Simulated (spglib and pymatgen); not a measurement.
This cell was written in a non-standard basis with a shifted origin.

```cif
data_Ga6Ho3Ni9
_chemical_formula_sum 'Ga6 Ho3 Ni9'
_space_group_name_H-M_alt 'P 1'
_space_group_IT_number 1
_cell_length_a 8.67819
_cell_length_b 15.56144
_cell_length_c 15.03107
_cell_angle_alpha 15.002
_cell_angle_beta 30.000
_cell_angle_gamma 33.227
loop_
_space_group_symop_operation_xyz
  'x, y, z'
loop_
_atom_site_label
_atom_site_type_symbol
_atom_site_fract_x
_atom_site_fract_y
_atom_site_fract_z
_atom_site_occupancy
Ga1 Ga 0.02859 0.87344 0.91400 1
Ga2 Ga 0.58952 0.87344 0.39369 1
Ga3 Ga 0.34017 0.37344 0.89369 1
Ga4 Ga 0.52729 0.37344 0.16465 1
Ga5 Ga 0.58952 0.87344 0.87338 1
Ga6 Ga 0.34017 0.37344 0.62273 1
Ho1 Ho 0.06921 0.37344 0.56036 1
Ho2 Ho 0.06921 0.87344 0.39369 1
Ho3 Ho 0.06921 0.37344 0.22703 1
Ni1 Ni 0.65415 0.37344 0.60122 1
Ni2 Ni 0.09619 0.87344 0.56666 1
Ni3 Ni 0.61508 0.87344 0.02079 1
Ni4 Ni 0.49636 0.87344 0.76660 1
Ni5 Ni 0.77674 0.37344 0.89369 1
Ni6 Ni 0.61508 0.87344 0.22073 1
Ni7 Ni 0.09619 0.87344 0.19375 1
Ni8 Ni 0.77674 0.37344 0.18616 1
Ni9 Ni 0.49636 0.87344 0.59364 1
```

Question: Reduce this cell to its standard setting and name the space group.

Answer: Hexagonal, point group -6m2, Pearson symbol hP18; the primitive cell holds 18 atoms. Sites, in one of the equivalent choices of origin:

Space group P-62m (No. 189); a = b = 8.6782 Å, c = 4.0281 Å, α = β = 90.00°, γ = 120.00°

```csv
atom,site,symmetry,x,y,z
Ho,2d,-6..,0.3333,0.6667,0.5000
Ho,1a,-62m,0.0000,0.0000,0.0000
Ga,3f,m2m,0.0000,0.5203,0.0000
Ga,3g,m2m,0.7290,0.7290,0.5000
Ni,6j,m..,0.1730,0.3729,0.0000
Ni,3g,m2m,0.2925,0.2925,0.5000
```

Structure: Materials Project mp-1224460, relaxed with DFT. Analysis: spglib and pymatgen, 0.01 Å.
